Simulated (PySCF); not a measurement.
Zn(SMe)(SiH3) (CH₆SSiZn), SMILES [S]([Zn][SiH3])C.

Coordinates come from a ωB97X-D3(BJ)/def2-SVP optimisation. The structure was generated by enumeration; whether it is a known compound was not checked. The values are those of a single conformer.

Two levels are set side by side: TDDFT-PBE/def2-SVPD (PySCF) and TDDFT-LC-ωPBE/def2-SVPD (PySCF). Vertical, same geometry. The lowest singlet is HOMO→LUMO 100 % with PBE and HOMO→LUMO 87 % with the other functional; states are paired by order. Differences are taken from unrounded values.

```
quantity                               TDDFT-LC-ωPBE
-------------------------------------  -------------
lowest singlet excitation (eV)                  4.92
lowest triplet excitation (TDA) (eV)            4.67
first bright state (f over 0.05) (eV)           5.90
its oscillator strength                         0.05
```

Task: What does TDDFT-PBE give, and how far is it from TDDFT-LC-ωPBE? (The exact figures need the calculation; the answer reports its results.)

Result: 
```csv
quantity,TDDFT-PBE,TDDFT-PBE minus TDDFT-LC-ωPBE
lowest singlet excitation (eV),3.61,-1.31
lowest triplet excitation (TDA) (eV),3.51,-1.16
first bright state (f over 0.05) (eV),5.66,-0.23
its oscillator strength,0.06,0.01
```

Functionals without exact exchange tend to place singlet excitations lower, as here. Differences between two approximate levels are no errors against the true value.

Rough cost on one machine, each run with all the roots and properties that it gave: TDDFT-LC-ωPBE against TDDFT-PBE about 5 times.
